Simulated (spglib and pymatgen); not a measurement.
A powder of ErCdCu₄ is cubic.

Simulated powder pattern, Cu Kα, λ = 1.54184 Å (kinematic, ideal powder, no thermal factors, no anomalous dispersion; the 18 strongest lines at most, above 1 %, up to 2θ = 90°):

```
2θ (°)  I/Imax (%)
------  ----------
21.64          7.4
25.04          2.5
35.71           55
42.14          100
44.11           20
56.39          2.3
57.99          1.0
64.15           20
68.56           30
75.64           22
79.78          1.8
86.56          8.7
```

**Question.** Assign Miller indices and find the cell.

**Answer.** With 1/d² = (h² + k² + l²)/a², the values of sin²θ stand in the ratios 3 : 4 : 8 : 11 : 12 : 19 : 20 : 24 : 27 : 32 : 35 : 40. Centring F, a = b = c = 7.112 Å, α = β = γ = 90.00°. Lines: 21.64° (111), 25.04° (200), 35.71° (220), 42.14° (311), 44.11° (222), 56.39° (331), 57.99° (420), 64.15° (422), 68.56° (511)+(333), 75.64° (440), 79.78° (531), 86.56° (620). The structure behind the pattern has space group F-43m (No. 216); the lines alone need not fix it.

Structure: Materials Project mp-12008, relaxed with DFT. Worked out with spglib and pymatgen to 0.01 Å.
